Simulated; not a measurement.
We look at the formation energy of the neutral V_N in TiN (rock salt, Fm-3m). Reaction: 27 TiN (rock salt) → cell A + 1/2 N2 (gas).

Cell A: a supercell of 54 sites of TiN (rock salt, Fm-3m) with one empty N site amid 6 Ti; partly filled levels (a metallic host or states in the gap) with PBE; spin state with PBE: run without spin, k-point mesh 3×3×3.
```yaml
crystal:
  lattice:
    - [9.00898, 0.00000, 0.00000]
    - [4.50449, 7.80200, 0.00000]
    - [4.50449, 2.60067, 7.35580]
  atoms:
    - { symbol: Ti, position: [0.00000, 0.00000, 0.00000] }
    - { symbol: N, position: [0.16738, 0.16738, 0.16738] }
    - { symbol: Ti, position: [0.00000, 0.00000, 0.33436] }
    - { symbol: N, position: [0.16738, 0.16738, 0.49787] }
    - { symbol: Ti, position: [0.00000, 0.00000, 0.66564] }
    - { symbol: N, position: [0.16652, 0.16652, 0.83348] }
    - { symbol: Ti, position: [0.00000, 0.33436, 0.00000] }
    - { symbol: N, position: [0.16738, 0.49787, 0.16738] }
    - { symbol: Ti, position: [0.99787, 0.33404, 0.33404] }
    - { symbol: N, position: [0.16822, 0.50000, 0.50000] }
    - { symbol: Ti, position: [0.00000, 0.33436, 0.66564] }
    - { symbol: N, position: [0.16822, 0.50000, 0.83178] }
    - { symbol: Ti, position: [0.00000, 0.66564, 0.00000] }
    - { symbol: N, position: [0.16652, 0.83348, 0.16652] }
    - { symbol: Ti, position: [0.00000, 0.66564, 0.33436] }
    - { symbol: N, position: [0.16822, 0.83178, 0.50000] }
    - { symbol: Ti, position: [0.00213, 0.66596, 0.66596] }
    - { symbol: N, position: [0.16652, 0.83348, 0.83348] }
    - { symbol: Ti, position: [0.33436, 0.00000, 0.00000] }
    - { symbol: N, position: [0.49787, 0.16738, 0.16738] }
    - { symbol: Ti, position: [0.33404, 0.99787, 0.33404] }
    - { symbol: N, position: [0.50000, 0.16822, 0.50000] }
    - { symbol: Ti, position: [0.33436, 0.00000, 0.66564] }
    - { symbol: N, position: [0.50000, 0.16822, 0.83178] }
    - { symbol: Ti, position: [0.33404, 0.33404, 0.99787] }
    - { symbol: N, position: [0.50000, 0.50000, 0.16822] }
    - { symbol: Ti, position: [0.33404, 0.33404, 0.33404] }
    - { symbol: Ti, position: [0.32615, 0.32615, 0.67385] }
    - { symbol: N, position: [0.50000, 0.50000, 0.83178] }
    - { symbol: Ti, position: [0.33436, 0.66564, 0.00000] }
    - { symbol: N, position: [0.50000, 0.83178, 0.16822] }
    - { symbol: Ti, position: [0.32615, 0.67385, 0.32615] }
    - { symbol: N, position: [0.50000, 0.83178, 0.50000] }
    - { symbol: Ti, position: [0.32615, 0.67385, 0.67385] }
    - { symbol: N, position: [0.50213, 0.83262, 0.83262] }
    - { symbol: Ti, position: [0.66564, 0.00000, 0.00000] }
    - { symbol: N, position: [0.83348, 0.16652, 0.16652] }
    - { symbol: Ti, position: [0.66564, 0.00000, 0.33436] }
    - { symbol: N, position: [0.83178, 0.16822, 0.50000] }
    - { symbol: Ti, position: [0.66596, 0.00213, 0.66596] }
    - { symbol: N, position: [0.83348, 0.16652, 0.83348] }
    - { symbol: Ti, position: [0.66564, 0.33436, 0.00000] }
    - { symbol: N, position: [0.83178, 0.50000, 0.16822] }
    - { symbol: Ti, position: [0.67385, 0.32615, 0.32615] }
    - { symbol: N, position: [0.83178, 0.50000, 0.50000] }
    - { symbol: Ti, position: [0.67385, 0.32615, 0.67385] }
    - { symbol: N, position: [0.83262, 0.50213, 0.83262] }
    - { symbol: Ti, position: [0.66596, 0.66596, 0.00213] }
    - { symbol: N, position: [0.83348, 0.83348, 0.16652] }
    - { symbol: Ti, position: [0.67385, 0.67385, 0.32615] }
    - { symbol: N, position: [0.83262, 0.83262, 0.50213] }
    - { symbol: Ti, position: [0.66596, 0.66596, 0.66596] }
    - { symbol: N, position: [0.83262, 0.83262, 0.83262] }
```

Reference: TiN (rock salt, Fm-3m), 54 atoms in the cell, the relaxed perfect crystal repeated, atoms not moved again; spin state with PBE: run without spin, k-point mesh 3×3×3 on the run's own vectors.

Reference: an isolated N2 molecule (singlet) in a box of 11 × 11 × 13 Å.

Computed with an electronic-structure code (plane waves, PAW), its PAW set soft_1, cutoff 420 eV, 500 eV for r2SCAN. The structures are at rest with PBE, within the held lattices; other levels are single points on them. Neutral cells; Fermi-Dirac smearing of at most 0.05 eV in the solids, energies taken to zero width. The lattices are those relaxed with PBE, so at other levels the solids can be strained, which adds to the spread. Larger cells are relaxed from a start prepared with the learned potential CHGNet, on a coarser mesh till forces fall under 0.03 eV/Å, which some starts already meet. A dispersion term (D3(BJ), or D4 for r2SCAN) was computed beside these levels and is taken off wherever the name lacks it. Space groups of crystals are read within 0.01 Å. No zero-point or thermal terms. No structure search was made; lower ones may exist. Values are for these cell sizes. Mesh and cell size may move defect energies by 0.1 eV or more. The value holds for the reservoirs listed; other chemical potentials shift it. Cell A has symmetry Fm-3m within 0.02 Å and got no random move, so less symmetric positions, which may lie lower, weren't tried.

Estimate the value that r2SCAN returns for this input.

3.23 eV, for 27 TiN (rock salt) → cell A + 1/2 N2 (gas).

How does the value move with the functional?


| Functional | value (eV) | less r2SCAN |
|---|---|---|
| PBE | 2.61 | -0.62 |

The levels shown span 0.62 eV, from PBE (2.61) to r2SCAN (3.23).

The program is a first-principles code.
